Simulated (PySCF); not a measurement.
Gas-phase reaction: 3 Br₂ + 2 BF₃ = 2 BBr₃ + 6 F

Energies from PySCF, thermal terms from the rigid-rotor harmonic-oscillator model, ideal gas at 1 bar. † marks an energy on the PBE0/def2-TZVP geometry and frequencies; other levels use their own. MP2 and CCSD(T) freeze the core. Open shells (unrestricted): F (multiplicity 2, electronic degeneracy 6); the rest are closed-shell singlets. Spin-orbit splitting is ignored; it lowers the true energy and changes the entropy of F. B3LYP is the form with VWN-RPA correlation. Br: all electrons, no relativistic terms. MP2 isn't extrapolated to the basis-set limit; its ΔH°(298 K) is 2156.6 kJ in def2-SVP and 2250.9 kJ in def2-TZVPP. CCSD(T) isn't extrapolated to the basis-set limit; its ΔH°(298 K) is 2056.7 kJ in def2-SVP and 2143.6 kJ in def2-TZVPP. The harmonic model lacks anharmonicity and excited electronic states, which grow with temperature; levels with a mode under 35 cm⁻¹ are left out.

```
level                ΔE electronic, kJ  ΔH°(298 K), kJ  ΔS°(298 K), J/K  ΔG°(2500 K), kJ
-------------------  -----------------  --------------  ---------------  ---------------
B3LYP/def2-TZVP†                  2264            2240              367             1219
BLYP/def2-TZVP†                   2337            2313              367             1292
CCSD(T)/def2-TZVPP†               2168            2144              367             1123
M06-2X/def2-TZVP†                 2286            2262              367             1241
MP2/def2-SVP†                     2181            2157              367             1136
PBE/def2-SVP                      2368            2345              365             1332
PBE/def2-TZVP†                    2332            2308              367             1287
PBE0/def2-SVP†                    2192            2168              367             1147
```
ΔH° is lowest at CCSD(T)/def2-TZVPP† and highest at PBE/def2-SVP. No reference value is set beside these.
